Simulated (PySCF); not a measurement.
Gas-phase reaction: Si2C + SiH4 + C5H8 (cyclic) → 3 H3SiCCH

Computed with PySCF and rigid-rotor harmonic-oscillator thermochemistry at 1 bar. S°(298 K) at PBE0/def2-TZVP differs from the NASA 1993 table for Si2C (+23 J/mol/K); whether the harmonic model or the table's entry is off was not settled. † marks an energy on the PBE0/def2-TZVP geometry and frequencies; other levels use their own. 6-31G* has spherical d functions here. All species are closed-shell singlets. B3LYP is the form with VWN-RPA correlation. The harmonic model lacks anharmonicity and excited electronic states, which grow with temperature; levels with a mode under 35 cm⁻¹ are left out. Warning, point group unlike the PBE0 one: Si2C (HF/6-31G*).

ΔH° and ΔS° at 298 K: B3LYP/def2-TZVP† 63 kJ, 45 J/K; HF/6-31G* 55 kJ, 47 J/K; M06-2X/def2-TZVP† 91 kJ, 45 J/K.

Q: With the heat capacities included, give log10 K (1 bar) at 800, 1400, 1600, 1800, 2500 K from B3LYP/def2-TZVP†, HF/6-31G*, M06-2X/def2-TZVP†.

A: 
```csv
T (K),B3LYP/def2-TZVP†,HF/6-31G*,M06-2X/def2-TZVP†
800,-0.9,-0.4,-2.7
1400,1.5,1.7,0.5
1600,2.0,2.1,1.1
1800,2.3,2.4,1.5
2500,3.1,3.1,2.6
```
